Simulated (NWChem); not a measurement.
C=CB(C)Cl (C$_{3}$H$_{6}$BCl), optimised at PBE0/def2-SVP with NWChem:

| Quantity | Value |
|---|---|
| highest occupied level (eV) | -8.21 |
| orbital gap (eV) | 6.51 |
| dipole (D) | 1.85 |
| highest harmonic frequency (cm⁻¹) | 3247 |
| zero-point energy (kcal/mol) | 53.1 |

All stand in one matching conformer (torsions within 35°), which need not be the lowest.

**Question.** One B atom is replaced by Al, giving C=[CH][Al]([CH3])[Cl] (C3H6AlCl), optimised at the same level. How do these values move?

**Answer.** 
```json
[
 {"quantity": "highest occupied level (eV)", "new value": "-7.92", "change": "+0.29"},
 {"quantity": "orbital gap (eV)", "new value": "6.65", "change": "+0.14"},
 {"quantity": "dipole (D)", "new value": "2.21", "change": "+0.36"},
 {"quantity": "highest harmonic frequency (cm⁻¹)", "new value": "3210", "change": "-37"},
 {"quantity": "zero-point energy (kcal/mol)", "new value": "49.7", "change": "-3.4"}
]
```
